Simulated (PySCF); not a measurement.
Gas-phase reaction: 2 GaBr + 3 F₂ = Ga₂F₆ + Br₂

Method: PySCF energies plus ideal-gas RRHO corrections (1 bar). † marks an energy on the PBE0/def2-TZVP geometry and frequencies; other levels use their own. CCSD(T) freezes the core. 6-31G* has spherical d functions here. All species are closed-shell singlets. B3LYP is the form with VWN-RPA correlation. Br, Ga: all electrons, no relativistic terms. Ga₂F₆: computed as isolated molecules; such fragments, hydroxides, amides, oligomers or adducts are transient or little studied in the gas. CCSD(T) isn't extrapolated to the basis-set limit. The harmonic model lacks anharmonicity and excited electronic states, which grow with temperature; levels with a mode under 35 cm⁻¹ are left out. Soft modes under 120 cm⁻¹ make the harmonic entropy rough for Ga₂F₆.

ΔH° and ΔS° at 298 K: B3LYP/6-31G* -1753 kJ, -439 J/K; B3LYP/def2-TZVP† -1774 kJ, -436 J/K; BLYP/def2-TZVP† -1670 kJ, -436 J/K; CCSD(T)/def2-SVP† -1900 kJ, -436 J/K.

### Question
With the heat capacities included, give log10 K (1 bar) at 500, 600, 800, 1600, 2500 K from B3LYP/6-31G*, B3LYP/def2-TZVP†, BLYP/def2-TZVP†, CCSD(T)/def2-SVP†.

### Answer
| T (K) | B3LYP/6-31G* | B3LYP/def2-TZVP† | BLYP/def2-TZVP† | CCSD(T)/def2-SVP† |
|---|---|---|---|---|
| 500 | 160.3 | 162.7 | 151.9 | 175.9 |
| 600 | 129.9 | 131.9 | 122.9 | 142.9 |
| 800 | 92.0 | 93.6 | 86.8 | 101.8 |
| 1600 | 35.6 | 36.5 | 33.1 | 40.6 |
| 2500 | 15.6 | 16.3 | 14.1 | 18.9 |
